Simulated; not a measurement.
Job for the program: R-B3LYP/def2-TZVPP on C2H2 (SMILES [C]=C), atoms moved off the minimum.

Input for the program:
```yaml
crystal:
  periodic: [false, false, false]
  atoms:
    - {symbol: C, position_ang: [-0.50310598, 0.11325733, 0.09144726]}
    - {symbol: C, position_ang: [0.81628733, -0.09394842, -0.30322274]}
    - {symbol: H, position_ang: [-0.58914528, 0.89708968, 0.87110568]}
    - {symbol: H, position_ang: [-1.20035209, -0.47606758, -0.21844895]}
basis:
  gaussian:
    orbitals: def2-TZVPP
hamiltonian:
  xc: {name: B3LYP}
scf: {lower_state_search: off}
output: {forces: true}
```

**Question.** What total energy does the run end on?

**Answer.** -77.2735 hartree.
